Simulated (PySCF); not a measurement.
Gas-phase reaction: 3 B₂O₂ + 3 H₂O₂ ⇌ 2 B₃O₃H₃ + 6 O

Method: PySCF energies plus ideal-gas RRHO corrections (1 bar). The comparison is the NASA 1993 polynomial table, which mixes measured and estimated data. After a fit of one offset per element over all species, the range-separated, M06-2X, PBE0/def2-QZVP and CCSD(T)/def2-TZVPP enthalpies, where run, lie to one side of the table for B₃O₃H₃ (+31 kJ/mol): a fault of the table's entry, another state or a shared error of the levels is possible; this was not checked at source. S°(298 K) at PBE0/def2-TZVP differs from the NASA 1993 table for H₂O₂ (-8 J/mol/K); whether the harmonic model or the table's entry is off was not settled. † marks an energy on the PBE0/def2-TZVP geometry and frequencies; other levels use their own. CCSD(T) freezes the core. 6-31G* has spherical d functions here. Open shells (unrestricted): O (multiplicity 3, electronic degeneracy 9); the rest are closed-shell singlets. Spin-orbit splitting is ignored; it lowers the true energy and changes the entropy of O. B3LYP is the form with VWN-RPA correlation. No R ln 2 is added for the mirror-image form of H₂O₂. CCSD(T) isn't extrapolated to the basis-set limit; its ΔH°(298 K) is 724.1 kJ in def2-SVP and 827.8 kJ in def2-TZVPP. The harmonic model lacks anharmonicity and excited electronic states, which grow with temperature; levels with a mode under 35 cm⁻¹ are left out. Internal rotation in H₂O₂ is treated as a harmonic vibration of one conformer, which makes the entropy rough. The table's entry may be an old estimate for B₂O₂, B₃O₃H₃ (not checked at source). Warning, large T1 diagnostic: B₂O₂ (CCSD(T)/def2-SVP†, CCSD(T)/def2-TZVPP†).

log10 K (1 bar standard state):

| T (K) | table | B3LYP/6-31G* | CCSD(T)/def2-SVP† | CCSD(T)/def2-TZVPP† |
|---|---|---|---|---|
| 600 | -66.5 | -62.0 | -56.7 | -65.7 |
| 1200 | -29.4 | -27.5 | -24.7 | -29.2 |
| 1400 | -24.0 | -22.4 | -20.0 | -23.9 |
| 1800 | -16.6 | -15.6 | -13.6 | -16.6 |
| 2000 | -14.0 | -13.2 | -11.3 | -14.0 |
Ten kJ in ΔG° is worth 0.87 decades in K at 600 K and 0.26 at 2000 K.
